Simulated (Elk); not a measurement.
**Parameter sweep on ZrTi (P4/mmm, 2 atoms in the cell)**

```
CELL_PARAMETERS angstrom
      3.11193     0.00000     0.00000
      0.00000     3.11193     0.00000
      0.00000     0.00000     4.19777
ATOMIC_POSITIONS crystal
  Zr 0.50000 0.50000 0.50000
  Ti 0.00000 0.00000 0.00000
```

Base run A: PBEsol, all-electron FP-LAPW, Elk's shipped species files, APW+lo basis with extra local orbitals (Elk 10.2.4), self-consistent single point.

Its settings: xctype = 22; rgkmax = 8; stype = 1; swidth = 0.00734986 Ha; ngridk = 7 7 6; gmaxvr = 14 1/bohr; nxlo = 2; lorbcnd = true; lmaxi = 3; maxscl = 100.

The starting cell comes from a database of computed structures (which also holds hypothetical and non-ambient phases and stackings), without a prior relaxation at this level. Spin polarisation is off. Values depend on the basis (sphere radii, cutoffs, local orbitals), which need not be converged.

ΔE is the total energy (no entropy term) per atom less that of run A. 

Run A gave: k-points 40; basis size 315.

Runs:
- B: swidth, ngridk = 0.00110248 Ha, 6 6 5
- C: swidth, ngridk = 0.00367493 Ha, 6 6 5
- D: swidth, ngridk = 0.0110248 Ha, 6 6 5
- E: swidth, ngridk = 0.00110248 Ha, 7 7 5
- F: swidth, ngridk = 0.00367493 Ha, 7 7 5
- G: swidth, ngridk = 0.0110248 Ha, 7 7 5
- H: swidth, ngridk = 0.00110248 Ha, 7 7 6
- I: swidth, ngridk = 0.00367493 Ha, 7 7 6
- J: swidth, ngridk = 0.0110248 Ha, 7 7 6
- K: swidth, ngridk = 0.00110248 Ha, 9 9 6
- L: swidth, ngridk = 0.00367493 Ha, 9 9 6
- M: swidth, ngridk = 0.0110248 Ha, 9 9 6

Q: What does run F change against A?

A: The total energy falls by 3.3 meV/atom.

Q: What does run G change against A?

A: The total energy falls by 4.2 meV/atom.

| run | ΔE (meV/atom) | k-points | basis size |
|---|---|---|---|
| A | 0.00 | 40 | 315 |
| B | -4.7 | 30 | 316 |
| C | -4.4 | 30 | 316 |
| D | -2.9 | 30 | 316 |
| E | -3.9 | 30 | 315 |
| F | -3.3 | 30 | 315 |
| G | -4.2 | 30 | 315 |
| H | -0.42 | 40 | 315 |
| I | 0.12 | 40 | 315 |
| J | -1.76 | 40 | 315 |
| K | -4.1 | 60 | 317 |
| L | -4.4 | 60 | 317 |
| M | -0.81 | 60 | 317 |
